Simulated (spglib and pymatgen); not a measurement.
```
CELL_PARAMETERS angstrom
      1.80004     1.03926     7.38875
     -1.80004     1.03926     7.38875
      0.00000    -2.07851     7.38875
ATOMIC_POSITIONS crystal
  Cr 0.00020 0.00020 0.00020
  Tl 0.83366 0.83366 0.83366
  S  0.39066 0.39066 0.39066
  S  0.60880 0.60880 0.60880
```

Q: Give the reciprocal lattice vectors (with 2π) and the volume of the Brillouin zone.

A: rows in 1/Å:
```
 1.7453   1.0076   0.2835
-1.7453   1.0076   0.2835
 0.0000  -2.0153   0.2835
```

Zone volume 2.991 Å⁻³.

Q: Reduce the Γ-centred 11×11×11 Monkhorst–Pack mesh by symmetry and time reversal: how many points are left?

A: 146 of 1331.

The structure is the DFT-relaxed one (GGA, GGA+U or r2SCAN) of Materials Project entry mp-9630. By spglib and pymatgen, symprec 0.01 Å.
